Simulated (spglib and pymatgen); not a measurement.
```cif
data_Cl16Fe4Li4
_chemical_formula_sum 'Li4 Fe4 Cl16'
_space_group_name_H-M_alt 'P21/c'
_space_group_IT_number 14
_space_group_name_Hall '-P 2ybc'
_cell_length_a 7.05901
_cell_length_b 6.47821
_cell_length_c 12.80871
_cell_angle_alpha 90.000
_cell_angle_beta 93.160
_cell_angle_gamma 90.000
loop_
_atom_site_label
_atom_site_type_symbol
_atom_site_symmetry_multiplicity
_atom_site_Wyckoff_symbol
_atom_site_fract_x
_atom_site_fract_y
_atom_site_fract_z
_atom_site_occupancy
Li1 Li 4 e 0.85697 0.48682 0.13015 1
Fe1 Fe 4 e 0.29606 0.67656 0.10144 1
Cl1 Cl 4 e 0.43071 0.17368 0.31072 1
Cl2 Cl 4 e 0.06755 0.81826 0.19014 1
Cl3 Cl 4 e 0.69096 0.18051 0.05266 1
Cl4 Cl 4 e 0.18539 0.36211 0.06537 1
```

Q: Treat the ions as point charges Li +1, Fe +3, Cl -1: what are the Madelung potentials and the lattice sum per formula unit?

A: Ewald energy -60.80 eV per LiFeCl4 (-5867 kJ/mol). Potentials: Li (4e) -9.14 V, Fe (4e) -23.21 V, Cl (4e at 0.431, 0.174, 0.311) 10.57 V, Cl (4e at 0.068, 0.818, 0.190) 10.26 V, Cl (4e at 0.691, 0.181, 0.053) 10.65 V, Cl (4e at 0.185, 0.362, 0.065) 11.36 V (zero of potential: the cell average). This is the point-charge term alone, without repulsion, polarisation or covalency.

Coordinates from mp-1210931 of the Materials Project (computed, not measured). Analysis: spglib and pymatgen, 0.01 Å.
